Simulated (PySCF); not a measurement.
Gas-phase reaction: SnH3F + 3 F2 = SnF4 + 3 HF

Energies from PySCF, thermal terms from the rigid-rotor harmonic-oscillator model, ideal gas at 1 bar. † marks an energy on the PBE0/def2-TZVP geometry and frequencies. MP2 freezes the core. All species are closed-shell singlets. Sn: scalar-relativistic def2 core potential, no spin-orbit coupling. SnH3F: computed as isolated molecules; such fragments, hydroxides, amides, oligomers or adducts are transient or little studied in the gas. MP2 isn't extrapolated to the basis-set limit; its ΔH°(298 K) is -1730.7 kJ in def2-SVP and -1809.9 kJ in def2-TZVPP. The harmonic model lacks anharmonicity and excited electronic states, which grow with temperature; levels with a mode under 35 cm⁻¹ are left out.

ΔH° and ΔS° at 298 K: BLYP/def2-TZVP† -1589 kJ, -25 J/K; MP2/def2-SVP† -1731 kJ, -25 J/K; MP2/def2-TZVPP† -1810 kJ, -25 J/K; PBE0/def2-QZVP† -1709 kJ, -25 J/K.

Task: With the heat capacities included, give log10 K (1 bar) at 600, 800, 1200, 1400, 1600 K from BLYP/def2-TZVP†, MP2/def2-SVP†, MP2/def2-TZVPP†, PBE0/def2-QZVP†.

Result: 
| T (K) | BLYP/def2-TZVP† | MP2/def2-SVP† | MP2/def2-TZVPP† | PBE0/def2-QZVP† |
|---|---|---|---|---|
| 600 | 137.3 | 149.6 | 156.5 | 147.7 |
| 800 | 102.8 | 112.0 | 117.2 | 110.6 |
| 1200 | 68.3 | 74.4 | 77.9 | 73.5 |
| 1400 | 58.4 | 63.7 | 66.7 | 62.9 |
| 1600 | 51.0 | 55.6 | 58.2 | 54.9 |
